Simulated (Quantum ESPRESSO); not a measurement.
Convergence series on MgS (Fm-3m, 2 atoms in the cell)

```xyz
2
Lattice="-2.5945 0.0000 2.5945 0.0000 2.5945 2.5945 -2.5945 2.5945 0.0000" Properties=species:S:1:pos:R:3 pbc="T T T"
Mg     0.0000     0.0000     0.0000
S     -2.5945     2.5945     2.5945
```

Method of the run: PBE, PseudoDojo standard norm-conserving (PBE) pseudopotentials (plane waves; Quantum ESPRESSO).

The starting cell comes from a database of computed structures (which also holds hypothetical and non-ambient phases and stackings), without a prior relaxation at this level. Its lattice was rescaled by a random factor within 2.5 % of one. Another mesh or the band path of this cell gives a smaller gap, so this value is not converged in the mesh.

Held fixed: ecutwfc = 85 Ry; occupations = smearing; smearing = gauss; degauss = 0.0036749 Ry; potentials = {Mg: Mg.upf, S: S.upf}; conv_thr = 1e-10 Ry.

ΔF is the free energy per atom less that of the last row (automatic 27 27 27 0 0 0).

| K_POINTS | ΔF (meV/atom) | pressure (GPa) | gap on the mesh (eV) | k-points | plane waves |
|---|---|---|---|---|---|
| automatic 1 1 1 0 0 0 | 5607.3 | 54.88 | – | 1 | 3119 |
| automatic 2 2 2 0 0 0 | 702.7 | 8.90 | 2.474 | 3 | 3142 |
| automatic 3 3 3 0 0 0 | 116.8 | 3.48 | 3.740 | 4 | 3136 |
| automatic 4 4 4 0 0 0 | 24.3 | 2.26 | 2.779 | 8 | 3142 |
| automatic 5 5 5 0 0 0 | 5.7 | 1.97 | 3.212 | 10 | 3130 |
| automatic 6 6 6 0 0 0 | 1.45 | 1.90 | 2.801 | 16 | 3143 |
| automatic 7 7 7 0 0 0 | 0.39 | 1.88 | 3.017 | 20 | 3136 |
| automatic 11 11 11 0 0 0 | 0.00 | 1.87 | 2.891 | 56 | 3136 |
| automatic 14 14 14 0 0 0 | 0.00 | 1.87 | 2.803 | 104 | 3142 |
| automatic 17 17 17 0 0 0 | 0.00 | 1.87 | 2.840 | 165 | 3135 |
| automatic 21 21 21 0 0 0 | 0.00 | 1.87 | 2.827 | 286 | 3138 |
| automatic 27 27 27 0 0 0 | 0.00 | 1.87 | 2.818 | 560 | 3138 |

Gap on the mesh within 0.02 eV of the last row: from K_POINTS = automatic 21 21 21 0 0 0 on; the one before it is off by 0.022 eV. Only the last setting checks this, so the series should go further.

Pressure within 0.2 GPa of the last row: from K_POINTS = automatic 5 5 5 0 0 0 on; the one before it is off by 0.38 GPa. The value it settles on is 1.9 GPa at this level of theory and with the other settings as held.

The gap is read on the k-point mesh of the run and can differ from the gap over the whole zone at this level.
